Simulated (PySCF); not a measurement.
Gas-phase reaction: C2F6 + 2 Cl2 = 6 F + C2Cl4

Method: PySCF energies plus ideal-gas RRHO corrections (1 bar). † marks an energy on the PBE0/def2-TZVP geometry and frequencies. Open shells (unrestricted): F (multiplicity 2); the rest are closed-shell singlets. Spin-orbit splitting is ignored; it lowers the true energy and changes the entropy of F. B3LYP is the form with VWN-RPA correlation.

ωB97X-V/def2-TZVP† gives ΔH°(298 K) = 1818 kJ.

**Question.** What do r2SCAN/def2-TZVP†, PBE0/def2-QZVP†, B3LYP/def2-TZVP† give?

**Answer.** r2SCAN/def2-TZVP†: 1812 kJ; PBE0/def2-QZVP†: 1785 kJ; B3LYP/def2-TZVP†: 1783 kJ. For scale, ΔH°(298 K) is 1818 kJ at this level, 1821 kJ at ωB97M-V/def2-TZVP†, and runs from 1070 to 2348 kJ over the 19 levels computed.
